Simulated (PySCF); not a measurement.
Gas-phase reaction: 2 TiCl₄ + O₂ = 2 TiOCl₂ + 2 Cl₂

Method: PySCF energies (xtb for GFN2) plus ideal-gas RRHO corrections (1 bar). The comparison is the NASA 1993 polynomial table, which mixes measured and estimated data. After a fit of one offset per element over all species, the range-separated, M06-2X, PBE0/def2-QZVP and CCSD(T)/def2-TZVPP enthalpies, where run, lie to one side of the table for TiOCl₂ (-50 kJ/mol): a fault of the table's entry, another state or a shared error of the levels is possible; this was not checked at source. † marks an energy on the PBE0/def2-TZVP geometry and frequencies; other levels use their own. MP2 freezes the core. 6-31G* has spherical d functions here. Open shells (unrestricted): O₂ (multiplicity 3); the rest are closed-shell singlets. GFN2 has no spin-polarisation term. MP2 isn't extrapolated to the basis-set limit. The table's entry may be an old estimate for TiOCl₂ (not checked at source). Warning, point group unlike the PBE0 one: TiOCl₂ (GFN2-xTB).

```
level               ΔH°(298 K), kJ
------------------  --------------
table                        435.2
BLYP/def2-TZVP†              353.3
GFN2-xTB                       [?]
HF/6-31G*                    391.0
HF/def2-TZVP†                465.4
M06-2X/def2-TZVP†            385.0
MP2/def2-TZVPP†                [?]
PBE/def2-TZVP†                 [?]
ωB97X-V/def2-TZVP†             [?]
```

**Question.** What belongs in the gaps?

**Answer.** 
- GFN2-xTB, ΔH°(298 K), kJ: 273.3
- MP2/def2-TZVPP†, ΔH°(298 K), kJ: 263.9
- PBE/def2-TZVP†, ΔH°(298 K), kJ: 370.8
- ωB97X-V/def2-TZVP†, ΔH°(298 K), kJ: 359.7
